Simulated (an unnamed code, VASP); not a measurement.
# KScS2 in two plane-wave programs, part 2 of 2

One calculation is typed for both programs; each brings its own data sets and cutoff. How far apart do they land?  The cell is taken from a series of runs on this material, whose earlier steps may have relaxed or scaled it; both programs get it as it stands.

VASP 6.6.1 and the unnamed code.

So far: The starting structure; the unnamed code: single point, PBE; VASP: single point, PBE; Side by side.

**5. VASP: single point, LDA**

Level of this step: LDA; plane waves and PAW (Sc_sv, K_sv, S) (VASP).

With cell and atoms fixed, the geometry can't cause a difference; cores, projectors, grids and the points listed under the comparison can.

Contents of INCAR:

```
SYSTEM = KScS2
PREC = Accurate
ENCUT = 400
EDIFF = 1E-06
NELM = 100
ISMEAR = -1
SIGMA = 0.02
LREAL = .FALSE.
ALGO = Normal
GGA = CA
NBANDS = 22
LASPH = .TRUE.
LORBIT = 11
LWAVE = .FALSE.
LCHARG = .FALSE.
KPAR = 2
ISIF = 2
```

Contents of POSCAR:

```
KScS2
1.0
    1.9053000000      1.1000254679      7.2396666667
   -1.9053000000      1.1000254679      7.2396666667
    0.0000000000     -2.2000509358      7.2396666667
Sc K S
1 1 2
Direct
    0.5000000000      0.5000000000      0.5000000000
    0.0000000000      0.0000000000      0.0000000000
    0.7688700000      0.7688700000      0.7688700000
    0.2311300000      0.2311300000      0.2311300000
```

Contents of KPOINTS:

```
Automatic mesh
0
Gamma
8 8 8
0 0 0
```

The projector-augmented-wave data sets are Sc_sv, K_sv and S (LDA family, release 64).

Launch:

```
$ mpirun -np 2 vasp_std
```

Numbers of over 12 decimals in the logs are rounded to 6 here.

Log:

```text
[banner, memory and clock lines left out]
running    2 mpi-ranks, on    1 nodes
[...]
LDA part: xc-table for (Slater(with rela. corr.)+CA(PZ))
 , standard interpolation
 POSCAR, INCAR and KPOINTS ok, starting setup
[...]
entering main loop
       N       E                     dE             d eps       ncg     rms          rms(c)
DAV:   1     0.316103005025E+03    0.31610E+03   -0.12721E+04  2884   0.116E+03
DAV:   2     0.497695794476E+01   -0.31113E+03   -0.29890E+03  3254   0.405E+02
DAV:   3    -0.263986734636E+02   -0.31376E+02   -0.30358E+02  4646   0.119E+02
DAV:   4    -0.275992029512E+02   -0.12005E+01   -0.11977E+01  4952   0.213E+01
[...]
DAV:  12    -0.246042462342E+02   -0.41151E-05   -0.99465E-05  4338   0.996E-02    0.264E-02
DAV:  13    -0.246042449959E+02    0.12383E-05   -0.12932E-05  4390   0.388E-02    0.136E-02
DAV:  14    -0.246042448973E+02    0.98572E-07   -0.98664E-07  2618   0.109E-02
   1 F= -.24604245E+02 E0= -.24604245E+02  d E =-.543984E-11
```

Hardware: 2 MPI ranks of Intel Xeon Platinum 8488C (Sapphire Rapids), shared host.

OUTCAR, selected parts (step 5):

```text
  Total       -1.8430219     -1.8430219     -1.9511539      0.0000000     -0.0000000      0.0000000
  in kB      -32.4343464    -32.4343464    -34.3373030      0.0000000     -0.0000000      0.0000000
  external PRESSURE =     -33.0686653 kB  Pullay stress =       0.0000000 kB

 POSITION                                       TOTAL-FORCE (eV/Angst)
 -----------------------------------------------------------------------------------
      0.00000      0.00000     10.85950        -0.000000      0.000000     -0.000000
      0.00000      0.00000      0.00000         0.000000     -0.000000     -0.000000
      0.00000      0.00000     16.69909        -0.000000      0.000000      0.146883
      0.00000      0.00000      5.01991        -0.000000     -0.000000     -0.146883
 -----------------------------------------------------------------------------------
    total drift:                                0.000000      0.000000     -0.000000

  FREE ENERGIE OF THE ION-ELECTRON SYSTEM (eV)
  ---------------------------------------------------
  free  energy   TOTEN  =       -24.6042448973 eV

  energy  without entropy=      -24.6042448973  energy(sigma->0) =      -24.60424490

[... 2 parts as in an earlier step ...]

[... 1 further part left out ...]
[key lines of the parts left out:]
E-fermi :   2.8390
```

The run ends at a pressure of -3.31 GPa, with forces up to 0.15 eV/Å.

**6. The unnamed code: single point, LDA**

The same cell, functional (in two slightly different forms), mesh and smearing now go to the unnamed code, which takes its cutoff from its data sets.

The cell is taken from a series of runs on this material, whose earlier steps may have relaxed or scaled it; both programs get it as it stands.

Contents of input.yaml:

```yaml
crystal:
  lattice:
    - [1.9053, 1.1000254679, 7.2396666667]
    - [-1.9053, 1.1000254679, 7.2396666667]
    - [0.0, -2.2000509358, 7.2396666667]
  atoms:
    - { symbol: Sc, position: [0.5, 0.5, 0.5] }
    - { symbol: K, position: [0.0, 0.0, 0.0] }
    - { symbol: S, position: [0.76887, 0.76887, 0.76887] }
    - { symbol: S, position: [0.23113, 0.23113, 0.23113] }
kpoints:
  mp_grid: { grid: [8, 8, 8] }
  band_path:
    path:
      - [[0.0, 0.0, 0.0], [0.5, 0.5, 0.5], [0.817942, 0.182058, 0.5]]
      - [[0.5, -0.182058, 0.182058], [0.5, 0.0, 0.0], [0.0, 0.0, 0.0], [0.341029, -0.341029, 0.0]]
      - [[0.658971, 0.0, 0.341029], [0.5, 0.0, 0.5], [0.0, 0.0, 0.0]]
    npoints: 12
scf:
  occupations: { method: fermi_dirac, width: 0.02 }
  n_extra_bands: 12
hamiltonian:
  xc: lda
  pseudopotentials: { kind: paw }
output:
  forces: true
  stress: true
  dos:
    projected: true
    de: 0.05
    e_range: [-28, 12]
    nscf_kmesh: { grid: [14, 14, 14] }
  fatbands: true
```

Launch:

```
$ dft run input.yaml --threads 2 --pin off --max-ram 6144MiB --backend cpu --events-out ev --progress --plain --runs-dir out
```

Log:

```text
[...]
Crystal: 4 atoms, lattice volume = 91.041 Å³
Basis set: ecut = 420 eV, 1777 PW (Γ), FFT grids on a1−a3, a2−a3, a3
Bands: 28, of which v1, the nominal top of the filled ones, is band 16 counted from 1 (15 counted from 0)
Symmetry: 12 space group operations
[...]
k-points: 65 of 512
[...]
k-point 0: bands = [... 12 lower, 4.1344, 5.4818, 5.9251, 5.9251, 8.2437, 8.2437, 8.4238, 9.5863, ... 8 higher]
  k-point 1: bands = [... 12 lower, 4.1735, 5.1458, 5.5440, 5.6657, 8.2282, 8.5201, 8.6316, 9.8289, ... 8 higher]
  k-point 2: bands = [... 12 lower, 3.9706, 4.2613, 5.2104, 5.3634, 8.0427, 8.9342, 9.0709, 9.7632, ... 8 higher]
  k-point 64: bands = [... 12 lower, 4.1749, 4.4954, 5.8165, 5.8165, 8.2643, 8.2643, 8.7392, 10.1559, ... 8 higher]
[key lines of the parts left out:]
SCF converged after 7 iterations
Free energy (F): -5331.714674 eV
Fermi energy:    6.710269 eV
P = ⅓ Tr σ = -3.4916 GPa (-34.916 kbar)
```

It took 16 s on 2 threads of Arm Neoverse V2, shared host; peak memory 0.59 GiB.

**7. Side by side**

What differs besides the data sets and the points named for the pairs above, as far as they apply: the two LDA forms differ slightly; the unnamed code makes its cores anew for this functional, VASP keeps those of its LDA data sets. Total energies have different zeros and are not compared.

Both answers:

```tsv
quantity	unnamed code	VASP	difference
pressure (GPa)	-3.49	-3.31	-0.18
gap on the k mesh (eV)	1.568	1.558	+0.009
```

Forces (eV/Å; atoms numbered as in POSCAR):

```tsv
atom	unnamed code x, y, z	VASP x, y, z
Sc1	0.000, 0.000, 0.000	0.000, 0.000, 0.000
K2	0.000, 0.000, 0.000	0.000, 0.000, 0.000
S3	0.000, 0.000, 0.162	0.000, 0.000, 0.147
S4	0.000, 0.000, -0.162	0.000, 0.000, -0.147
```

The forces differ by 6.1 meV/Å r.m.s., which is 10.2 % of the r.m.s. force of 0.06 eV/Å (both taken over all components).

**8. Further runs**

How far does this hang on the set-up? Further runs change one program's set-up at a time, as the table lists.

```tsv
run	r.m.s. force difference (meV/Å)
as above	6.1
VASP with the data sets Sc_sv_GW, K_sv_GW and S_GW and a cutoff of 610 eV	4.4
VASP with the data sets Sc_sv, K_sv and S_h and a cutoff of 650 eV	7.2
```

**9. Outcome**

```yaml
difference_in_gap_on_the_k_mesh_single_point_pbe: 0.0063 eV
r_m_s_force_difference_single_point_lda: 6.1 meV/Å
```

What this shows: The r.m.s. force difference is 6.1 meV/Å (single point, LDA), within the 12 meV/Å picked in this series as the mark of a large difference. For single point, LDA: no further run halves the r.m.s. force difference. Differences of this kind measure data sets and numerical settings, not the functional's error against experiment.

[Lines on the potential files, build, host, timing and source positions are cut from VASP's logs without a mark.]

[Logs are printed without paths, hosts, clocks, repeated set-up lines and the standing remarks that a program may print on its own settings, such as how far it seeks lower states.]

[Hosts, paths, dates, database ids (printed as entryN), source tags and the programs' standing remarks are cut or masked in the printed files.]
